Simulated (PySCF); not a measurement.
Gas-phase reaction: S₂ + 2 N ⇌ 2 SN

Computed with PySCF and rigid-rotor harmonic-oscillator thermochemistry at 1 bar. Table values come from the NASA 1993 polynomials. After a fit of one offset per element over all species, the range-separated, M06-2X, PBE0/def2-QZVP and CCSD(T)/def2-TZVPP enthalpies, where run, lie to one side of the table for SN (+28 kJ/mol): a fault of the table's entry, another state or a shared error of the levels is possible; this was not checked at source. † marks an energy on the PBE0/def2-TZVP geometry and frequencies. Open shells (unrestricted): S₂ (multiplicity 3), N (multiplicity 4), SN (multiplicity 2). Spin-orbit splitting is ignored; it lowers the true energy and changes the entropy of SN. For this reaction the table lies outside the span of B3LYP, M06-2X, PBE0, r2SCAN, ωB97M-V, ωB97X-V in their largest bases here; which side is off was not settled. The table's entry may be an old estimate for S₂, SN (not checked at source).

PBE0/def2-SVP† gives ΔH°(298 K) = -453.5 kJ.

**Question.** What does M06-2X/def2-TZVP† give, and where does the table lie?

**Answer.** M06-2X/def2-TZVP†: -478.1 kJ. Table: -546.6 kJ.
